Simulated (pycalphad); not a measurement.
Phase fractions of Mg-0.47Cu-0.27Zn (at.%)

Source of the numbers: pycalphad with the COST 507 light-alloy database (1999); pressure 1 atm. The data set is of 1999 and partly superseded. Phase fractions are per mole of atoms. Kinetics are ignored, which matters at the lower temperatures.

```json
[
 {"T (°C)": "652", "LIQUID": "1.000", "HCP_A3": "-", "CUMG2": "-", "LAVES_C15": "-"},
 {"T (°C)": "627", "LIQUID": "0.244", "HCP_A3": "0.756", "CUMG2": "-", "LAVES_C15": "-"},
 {"T (°C)": "602", "LIQUID": "0.109", "HCP_A3": "0.891", "CUMG2": "-", "LAVES_C15": "-"},
 {"T (°C)": "577", "LIQUID": "0.069", "HCP_A3": "0.931", "CUMG2": "-", "LAVES_C15": "-"},
 {"T (°C)": "552", "LIQUID": "0.051", "HCP_A3": "0.949", "CUMG2": "-", "LAVES_C15": "-"},
 {"T (°C)": "527", "LIQUID": "0.040", "HCP_A3": "0.960", "CUMG2": "-", "LAVES_C15": "-"},
 {"T (°C)": "502", "LIQUID": "0.034", "HCP_A3": "0.966", "CUMG2": "-", "LAVES_C15": "-"},
 {"T (°C)": "477", "LIQUID": "[?]", "HCP_A3": "[?]", "CUMG2": "-", "LAVES_C15": "-"},
 {"T (°C)": "452", "LIQUID": "-", "HCP_A3": "0.987", "CUMG2": "0.013", "LAVES_C15": "-"},
 {"T (°C)": "427", "LIQUID": "-", "HCP_A3": "0.987", "CUMG2": "0.013", "LAVES_C15": "-"},
 {"T (°C)": "402", "LIQUID": "-", "HCP_A3": "0.986", "CUMG2": "0.014", "LAVES_C15": "-"},
 {"T (°C)": "377", "LIQUID": "-", "HCP_A3": "0.986", "CUMG2": "0.014", "LAVES_C15": "-"},
 {"T (°C)": "352", "LIQUID": "-", "HCP_A3": "0.986", "CUMG2": "0.014", "LAVES_C15": "-"},
 {"T (°C)": "327", "LIQUID": "-", "HCP_A3": "0.986", "CUMG2": "0.014", "LAVES_C15": "-"},
 {"T (°C)": "302", "LIQUID": "-", "HCP_A3": "0.986", "CUMG2": "0.013", "LAVES_C15": "0.001"},
 {"T (°C)": "277", "LIQUID": "-", "HCP_A3": "0.986", "CUMG2": "0.012", "LAVES_C15": "0.002"},
 {"T (°C)": "252", "LIQUID": "-", "HCP_A3": "0.986", "CUMG2": "0.011", "LAVES_C15": "0.003"},
 {"T (°C)": "227", "LIQUID": "-", "HCP_A3": "0.986", "CUMG2": "0.011", "LAVES_C15": "0.004"},
 {"T (°C)": "202", "LIQUID": "-", "HCP_A3": "0.986", "CUMG2": "0.010", "LAVES_C15": "0.004"},
 {"T (°C)": "177", "LIQUID": "-", "HCP_A3": "0.986", "CUMG2": "0.009", "LAVES_C15": "0.005"},
 {"T (°C)": "152", "LIQUID": "-", "HCP_A3": "0.986", "CUMG2": "0.009", "LAVES_C15": "0.006"},
 {"T (°C)": "127", "LIQUID": "-", "HCP_A3": "0.985", "CUMG2": "0.008", "LAVES_C15": "0.006"},
 {"T (°C)": "102", "LIQUID": "-", "HCP_A3": "0.985", "CUMG2": "0.008", "LAVES_C15": "0.007"},
 {"T (°C)": "77", "LIQUID": "-", "HCP_A3": "0.985", "CUMG2": "0.008", "LAVES_C15": "0.007"}
]
```

**Question.** What belongs in the gaps?

**Answer.** 
- 477, LIQUID: 0.029
- 477, HCP_A3: 0.971

Database names, with the compositions (at.%) that they take in these runs: CUMG2: Mg 67 Cu 33; LAVES_C15: Zn 34-36 Mg 33 Cu 30-33. HCP_A3 is hcp.
